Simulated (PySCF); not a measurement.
One ligand Y is varied and pulled off as a radical: Cd(F)1–Y. Isolated molecules, 0 K electronic values unless said otherwise. One relaxed conformer stands for each flexible species; it need not be the lowest. Multiplicities are imposed; where one is given, others were not computed. Strings in code marks are SMILES.

Quantity: electronic energy of homolysis of the metal–ligand bond (relaxed doublet parts, no counterpoise, zero-point or spin–orbit term), in eV.

Case: OCH3: [Cd(F)(OCH3)]. The other species in the difference include [Cd(F)] (neutral, multiplicity 2). Geometry of [Cd(F)(OCH3)] (neutral, multiplicity 1, Å):

```xyz
7

Cd    -0.0707     0.1225    -0.0785
F     -0.8698    -1.1353     1.1585
O      0.7124     1.3003    -1.4595
C      1.2258     2.5680    -1.1024
H      0.4729     3.2525    -0.6383
H      1.5752     3.0635    -2.0378
H      2.1055     2.5242    -0.4129
```

**Question.** Give the electronic energy of homolysis of the metal–ligand bond (relaxed doublet parts, no counterpoise, zero-point or spin–orbit term) at the level B3LYP-D3(BJ)/def2-TZVP // BP86-D3(BJ)/def2-SVP (PySCF).

**Answer.** 2.60 eV.
